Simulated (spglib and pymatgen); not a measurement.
A powder of La2MgSi2 is tetragonal.

Simulated powder pattern, Ag Kα, λ = 0.560885 Å (kinematic, ideal powder, no thermal factors, no anomalous dispersion; the 18 strongest lines at most, above 1 %, up to 2θ = 30°):

| 2θ (°) | I/Imax (%) |
|---|---|
| 7.16 | 28 |
| 8.54 | 21 |
| 9.55 | 38 |
| 11.15 | 51 |
| 11.95 | 100 |
| 13.52 | 18 |
| 14.35 | 19 |
| 17.27 | 17 |
| 17.65 | 22 |
| 18.17 | 9.3 |
| 19.07 | 29 |
| 19.55 | 18 |
| 19.76 | 13 |
| 22.82 | 21 |
| 23.23 | 9.2 |
| 23.66 | 15 |
| 26.10 | 10 |
| 28.03 | 9.2 |

Question: Assign Miller indices and find the cell.

Answer: Centring P, a = b = 7.5349 Å, c = 4.4902 Å, α = β = γ = 90.00°. Lines: 7.16° (001), 8.54° (200), 9.55° (210), 11.15° (201), 11.95° (211), 13.52° (310), 14.35° (002), 17.27° (212), 17.65° (410), 18.17° (330), 19.07° (411), 19.55° (331), 19.76° (312), 22.82° (412), 23.23° (332), 23.66° (213), 26.10° (531), 28.03° (413). The structure behind the pattern has space group P4/mbm (No. 127); the lines alone need not fix it.

Coordinates from mp-1205762 of the Materials Project (computed, not measured). (spglib and pymatgen; tolerance 0.01 Å.)
